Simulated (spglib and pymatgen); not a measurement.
# K2LiInF6 in Fm-3m

Space group Fm-3m (No. 225); a = 8.3974 Å, b = 8.3974 Å, c = 8.3974 Å, α = 90.00°, β = 90.00°, γ = 90.00°

```csv
atom,site,symmetry,x,y,z
K,8c,-43m,0.2500,0.2500,0.2500
Li,4b,m-3m,0.5000,0.5000,0.5000
In,4a,m-3m,0.0000,0.0000,0.0000
F,24e,4m.m,0.0000,0.0000,0.2506
```

Problem. Decompose the zone-centre vibrations into irreducible representations and say which are IR or Raman active.

Solution. Point group m-3m, 10 atoms in the primitive cell, 30 modes. Γ = A1g + Eg + T1g + 2T2g + 5T1u + T2u. Acoustic: T1u. IR active: 4T1u. Raman active: A1g + Eg + 2T2g. Silent: T1g + T2u. (Labels as in phonopy's character tables, standard setting.)

Coordinates from mp-1111671 of the Materials Project (computed, not measured). (spglib and pymatgen; tolerance 0.01 Å.)
